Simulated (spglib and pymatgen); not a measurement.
# VO structure problem

A powder of VO is trigonal.

Simulated powder pattern, Cu Kα, λ = 1.54184 Å (kinematic, ideal powder, no thermal factors, no anomalous dispersion; the 18 strongest lines at most, above 1 %, up to 2θ = 90°):

```csv
2θ (°),I/Imax (%)
34.72,42
37.58,11
41.17,100
57.67,32
61.57,25
69.10,5.6
70.89,10
73.29,14
74.41,4.5
80.20,3.5
89.37,7.8
```

What lattice and cell parameters give these lines?

Centring R, a = b = 3.1971 Å, c = 7.1809 Å, α = β = 90.00°, γ = 120.00°. Lines: 34.72° (1 0 -1 1), 37.58° (0003), 41.17° (0 1 -1 2), 57.67° (1 1 -2 0), 61.57° (1 0 -1 4), 69.10° (0 2 -2 1), 70.89° (1 1 -2 3), 73.29° (2 0 -2 2), 74.41° (0 1 -1 5), 80.20° (0006), 89.37° (0 2 -2 4). The structure behind the pattern has space group R-3m, hexagonal axes (No. 166); the lines alone need not fix it.

Coordinates from mp-714885 of the Materials Project (computed, not measured). By spglib and pymatgen, symprec 0.01 Å.
